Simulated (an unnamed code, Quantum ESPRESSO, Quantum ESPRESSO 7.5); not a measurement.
## Band edges of 1T-CdClBr, 1 layer under strain

How do the band edges of 1T-CdClBr, 1 layer move against the vacuum when the sheet is stretched?

Program: Quantum ESPRESSO 7.5. Level of theory: plane-wave DFT, PBE, GBRV ultrasoft pseudopotentials (geometry by the unnamed code with PAW datasets; geometry under PBE). Results are calculated unless marked as measured.

This is a report of a sequence of runs, with most program output left out.

**1. Starting point**

The cell holds 3 atoms: 1 Br, 1 Cd and 1 Cl. Cell: a = 3.990 Å, b = 3.990 Å, c = 17.074 Å, α = 90.0°, β = 90.0°, γ = 120.0°. It derives from CdClBr. Vacuum lies along c.

This sheet is a model structure: its symmetry is held, and its stability is not tested here.

**2. Geometry from the unnamed code**

The geometry comes first, from a plane-wave PAW code, so that the later runs on this slab share one structure.

input.yaml

```yaml
crystal:
  lattice:
    - [3.99, 0.0, 0.0]
    - [-1.995, 3.4554413611, 0.0]
    - [0.0, 0.0, 17.0738524748]
  atoms:
    - { symbol: Br, position: [0.6666666667, 0.3333333333, 0.439268174] }
    - { symbol: Cd, position: [0.0, 0.0, 0.5083460395] }
    - { symbol: Cl, position: [0.3333333333, 0.6666666667, 0.560731826] }
kpoints:
  mp_grid: { grid: [12, 12, 1] }
hamiltonian:
  xc: pbe
scf:
  occupations: { method: fermi_dirac, width: 0.05 }
  convergence: { dr2_threshold: 1.0e-08 }
efield:
  axis: 3
  dipole_correction: true
  ramp_position: 0.97
  ramp_width: 0.04
relax:
  f_tol: 0.01
  cell: { fix: [c, alpha, beta] }
output:
  write_potential: true
  write_density: true
  volumetric_format: npy
```

Run with:

```console
dft run input.yaml --threads 2 --pin off --max-ram 4096MiB --backend cpu --events-out ev --progress --plain --runs-dir out
```

The job ended after 23 s (2 threads of Arm Neoverse V2, shared host; peak memory 0.47 GiB; 45 s of CPU time).

The steps of the relaxation:

| step | energy less that of the first step (eV) | largest force component (eV/Å) | pressure (GPa) | volume (Å³) |
| --- | --- | --- | --- | --- |
| 1 | 0.0000 | 3.1916 | 5.47 | 235.40 |
| 2 | -0.9971 | 1.6202 | 2.17 | 240.87 |
| 3 | -1.3235 | 0.5134 | 0.52 | 238.65 |
| 4 | -1.3450 | 0.2681 | -0.42 | 235.24 |
| 5 | -1.3586 | 0.0386 | -0.06 | 236.03 |
| 6 | -1.3588 | 0.0179 | -0.02 | 235.58 |
| 7 | -1.3589 | 0.0021 | 0.00 | 235.09 |
| 8* | -1.3589 | 0.0021 | 0.00 | 235.09 |

Relaxation steps marked * repeat the geometry before them on a plane-wave basis chosen anew for their cell, so energy and pressure can jump there.

| cell as run | before | after | change |
| --- | --- | --- | --- |
| a (Å) | 3.990 | 3.987 | -0.1 % |
| b (Å) | 3.990 | 3.987 | -0.1 % |

The atoms that moved most (Å, along periodic axes as changes of fractional coordinates times the final cell, across vacuum about the mean position):

| atom | dx | dy | dz | length |
| --- | --- | --- | --- | --- |
| Cl3 | 0.000 | 0.000 | 0.477 | 0.477 |
| Br1 | 0.000 | 0.000 | -0.447 | 0.447 |
| Cd2 | 0.000 | 0.000 | -0.030 | 0.030 |

Final coordinates:

```xyz
3
Lattice="3.9874 0.0000 0.0000 -1.9937 3.4532 0.0000 0.0000 0.0000 17.0739" Properties=species:S:1:pos:R:3
Br    1.9937    1.1511    7.0528
Cd    0.0000    0.0000    8.6491
Cl    0.0000    2.3021   10.0513
```

Read from the output:

- free energy: -12120.0991 eV
- Fermi energy: -1.746 eV
- gap by band count: 3.306 eV
- symmetry operations: 6
- dipole along the normal: -0.01404 e·Å
- vacuum level at the upper face over a Fermi level inside the gap: 5.805 eV
- vacuum level at the lower face over a Fermi level inside the gap: 5.620 eV

**3. Running the series**

Under ESM bc1 levels count from the vacuum, or from the mean of the two vacuum levels where the sheet has a dipole, so band edges at unlike strains can be compared.

Level of this step: plane-wave DFT, PBE, GBRV ultrasoft pseudopotentials (Quantum ESPRESSO 7.5).

run.py

```python
import json
import numpy as np
from ase import Atoms
from ase.calculators.espresso import Espresso, EspressoProfile

profile = EspressoProfile(command='mpirun -n 2 pw.x -nk 2', pseudo_dir='../pseudo')
pseudopotentials = {'Br': 'br_pbe_v1.4.uspp.F.UPF', 'Cd': 'cd_pbe_v1.uspp.F.UPF', 'Cl': 'cl_pbe_v1.4.uspp.F.UPF'}
system = {'ecutwfc': 40, 'ecutrho': 200, 'occupations': 'smearing', 'smearing': 'fd', 'degauss': 0.002}


def calculator(name, kpts, **extra):
    data = dict(control=dict(tprnfor=True, verbosity='high', disk_io='none'),
                system=system | extra,
                electrons=dict(conv_thr=1e-09, mixing_beta=0.4, mixing_mode='plain',
                               electron_maxstep=100))
    return Espresso(profile=profile, directory=name, pseudopotentials=pseudopotentials, kpts=kpts, input_data=data)


def centre(atoms):
    z = atoms.positions[:, 2]
    atoms.positions[:, 2] -= (z.max() + z.min()) / 2  # ESM wants the slab about z = 0
    return atoms

sheet = Atoms(
    ['Br', 'Cd', 'Cl'],
    scaled_positions=[
        [0.6666666667, 0.3333333333, 0.4130761787],
        [0.0000000000, 0.0000000000, 0.5065723529],
        [0.3333333333, 0.6666666667, 0.5886975079]],
    cell=[
        [3.987387306932, 0.000000000000, 0.000000000000],
        [-1.993693653466, 3.453178702531, 0.000000000000],
        [0.000000000000, 0.000000000000, 17.073852474800]],
    pbc=True)

rows = []
for strain in [-0.03, -0.015, 0.0, 0.015, 0.03]:
    atoms = sheet.copy()
    atoms.set_cell(sheet.cell.array * [[1 + strain], [1 + strain], [1]], scale_atoms=True)
    atoms = centre(atoms)
    atoms.calc = calculator(f's{strain:+.3f}', (12, 12, 1), assume_isolated='esm', esm_bc='bc1', nbnd=17)
    energy = atoms.get_potential_energy()
    levels = np.array([atoms.calc.get_eigenvalues(kpt=i) for i in range(len(atoms.calc.get_ibz_k_points()))])
    top, bottom = levels[:, 12].max(), levels[:, 13].min()
    direct = (levels[:, 13] - levels[:, 12]).min()
    rows.append([strain, energy, top, bottom, direct])
    print(f'strain {strain:+.3f}: E = {energy:.5f} eV, valence top {top:.3f}, conduction bottom {bottom:.3f}, '
          f'gap {bottom - top:.3f}, least direct gap {direct:.3f} eV')

x, energy, top, bottom, direct = np.array(rows).T
area = np.linalg.norm(np.cross(*sheet.cell[:2]))
stiffness = np.polyfit(x, energy, 2)[0] / area * 16.0218  # C11 + C12, heights clamped
print(f'valence and conduction edges move by {np.polyfit(x, top, 1)[0]:.2f} and {np.polyfit(x, bottom, 1)[0]:.2f} eV per unit biaxial strain')
print(f'C11 + C12 with clamped heights: {stiffness:.1f} N/m')
json.dump(dict(rows=rows, stiffness=stiffness), open('result.json', 'w'))
```

Run with:

```console
OMP_NUM_THREADS=1 python run.py
```

This step gave:

| Property | Result |
| --- | --- |
| biaxial stiffness | 61.88 N/m |

The band edge from the vacuum level by biaxial strain:

| biaxial strain (%) | valence top (eV) | conduction bottom (eV) |
| --- | --- | --- |
| -3.00 | -7.23 | -3.76 |
| -1.50 | -7.33 | -3.94 |
| 0.00 | -7.41 | -4.12 |
| 1.50 | -7.49 | -4.30 |
| 3.00 | -7.56 | -4.46 |

Gap against biaxial strain:

| biaxial strain (%) | on the mesh (eV) | least direct (eV) |
| --- | --- | --- |
| -3.00 | 3.47 | 3.47 |
| -1.50 | 3.38 | 3.38 |
| 0.00 | 3.29 | 3.29 |
| 1.50 | 3.20 | 3.20 |
| 3.00 | 3.10 | 3.10 |

The energy over the lowest by biaxial strain:

| biaxial strain (%) | energy over the lowest (meV) |
| --- | --- |
| -3.00 | 57.9 |
| -1.50 | 15.4 |
| 0.00 | 0 |
| 1.50 | 8.34 |
| 3.00 | 37.8 |

**4. Running the series: vdW-DF-cx, GBRV ultrasoft**

Level of this step: plane-wave DFT, vdW-DF-cx, GBRV ultrasoft pseudopotentials made under PBE (Quantum ESPRESSO 7.5). input_dft overrides the functional of the files.

run.py, as its differences from the input of step 3:

```diff
@@ -7,3 +7,3 @@
 pseudopotentials = {'Br': 'br_pbe_v1.4.uspp.F.UPF', 'Cd': 'cd_pbe_v1.uspp.F.UPF', 'Cl': 'cl_pbe_v1.4.uspp.F.UPF'}
-system = {'ecutwfc': 40, 'ecutrho': 200, 'occupations': 'smearing', 'smearing': 'fd', 'degauss': 0.002}
+system = {'ecutwfc': 40, 'ecutrho': 200, 'input_dft': 'vdw-df-cx', 'occupations': 'smearing', 'smearing': 'fd', 'degauss': 0.002}
```

Run with:

```console
OMP_NUM_THREADS=1 python run.py
```

Read from the output:

```
biaxial stiffness : 57.71 N/m
```

Band edge from the vacuum level against biaxial strain:

| biaxial strain (%) | valence top (eV) | conduction bottom (eV) |
| --- | --- | --- |
| -3.00 | -7.31 | -3.91 |
| -1.50 | -7.41 | -4.09 |
| 0.00 | -7.50 | -4.26 |
| 1.50 | -7.57 | -4.43 |
| 3.00 | -7.64 | -4.60 |

The gap by biaxial strain:

| biaxial strain (%) | on the mesh (eV) | least direct (eV) |
| --- | --- | --- |
| -3.00 | 3.40 | 3.40 |
| -1.50 | 3.32 | 3.32 |
| 0.00 | 3.23 | 3.23 |
| 1.50 | 3.14 | 3.14 |
| 3.00 | 3.05 | 3.05 |

The energy over the lowest by biaxial strain:

| biaxial strain (%) | energy over the lowest (meV) |
| --- | --- |
| -3.00 | 8.20 |
| -1.50 | 0 |
| 0.00 | 17.3 |
| 1.50 | 56.6 |
| 3.00 | 115 |

**5. Running the series, with ecutrho = 20**

Another try, with an input changed as a hurried user might.

Level of this step: plane-wave DFT, PBE, GBRV ultrasoft pseudopotentials (Quantum ESPRESSO 7.5).

run.py, as its differences from the input of step 3:

```diff
@@ -7,3 +7,3 @@
 pseudopotentials = {'Br': 'br_pbe_v1.4.uspp.F.UPF', 'Cd': 'cd_pbe_v1.uspp.F.UPF', 'Cl': 'cl_pbe_v1.4.uspp.F.UPF'}
-system = {'ecutwfc': 40, 'ecutrho': 200, 'occupations': 'smearing', 'smearing': 'fd', 'degauss': 0.002}
+system = {'ecutwfc': 40, 'ecutrho': 20, 'occupations': 'smearing', 'smearing': 'fd', 'degauss': 0.002}
 
@@ -14,3 +14,3 @@
                 electrons=dict(conv_thr=1e-09, mixing_beta=0.4, mixing_mode='plain',
-                               electron_maxstep=100))
+                               electron_maxstep=60))
     return Espresso(profile=profile, directory=name, pseudopotentials=pseudopotentials, kpts=kpts, input_data=data)
@@ -36,3 +36,3 @@
 rows = []
-for strain in [-0.03, -0.015, 0.0, 0.015, 0.03]:
+for strain in [-0.03, -0.015, 0.0]:
     atoms = sheet.copy()
```

Run with:

```console
OMP_NUM_THREADS=1 python run.py
```

The run ended with an error.

The fault put into the input: a density cutoff under four times the waves' (ecutrho = 20).

ecutrho can't lie under ecutwfc; four times for norm-conserving files and more for ultrasoft ones is the rule.

**6. The arithmetic**

Under equal strain ε in the plane, E = A (C11 + C12) ε². From the points at ±1.5 %: d²E/dε² = (15.40 + 8.34 − 2 × 0.00) meV / 0.015² = 106 eV, and 106/(2 × 13.769 Å²) × 16.02 = 61 N/m.

**7. Results**

```json
{"C11 + C12, heights clamped, PBE, GBRV ultrasoft": "62 N/m", "gap on the mesh at zero strain, PBE, GBRV ultrasoft": "3.29 eV", "valence top below the mean of the two vacuum levels at zero strain, PBE, GBRV ultrasoft": "7.41 eV", "shift of the valence top per unit biaxial strain, PBE, GBRV ultrasoft": "-5.6 eV", "shift of the conduction bottom per unit biaxial strain, PBE, GBRV ultrasoft": "-11.7 eV", "C11 + C12, heights clamped, vdW-DF-cx, GBRV ultrasoft (made under PBE)": "58 N/m", "gap on the mesh at zero strain, vdW-DF-cx, GBRV ultrasoft (made under PBE)": "3.23 eV", "valence top below the mean of the two vacuum levels at zero strain, vdW-DF-cx, GBRV ultrasoft (made under PBE)": "7.50 eV", "shift of the valence top per unit biaxial strain, vdW-DF-cx, GBRV ultrasoft (made under PBE)": "-5.5 eV", "shift of the conduction bottom per unit biaxial strain, vdW-DF-cx, GBRV ultrasoft (made under PBE)": "-11.4 eV"}
```

**Reading.** The sheet's biaxial stiffness comes to 62 N/m and its gap at zero strain to 3.29 eV (PBE, GBRV ultrasoft). From −3 % to +3 % the gap on the mesh goes from 3.47 to 3.10 eV; it is direct at every strain. Heights are clamped under strain, which makes a sheet with several atomic planes too stiff. Zero strain is the PBE cell; under vdW-DF-cx the energy is lowest near -1.8 %, so its stiffness is taken away from its own minimum. Semilocal gaps are too small. The sheet carries a dipole, so the two faces have unlike vacuum levels and the zero lies between them. Spin-orbit coupling is left out; depending on the atoms that carry the levels of interest, it can split and shift them by tens to hundreds of meV.

[Logs are printed without paths, hosts, clocks, repeated set-up lines and the standing remarks that a program may print on its own settings, such as how far it seeks lower states.]

[Hosts, paths, dates, database ids (printed as entryN), source tags and the programs' standing remarks are cut or masked in the printed files.]

[Maps of the electrostatic potential energy from the unnamed code leave out the sawtooth potential of an applied field or a dipole correction, so their vacuum need not be flat; planar profiles and work functions include it.]
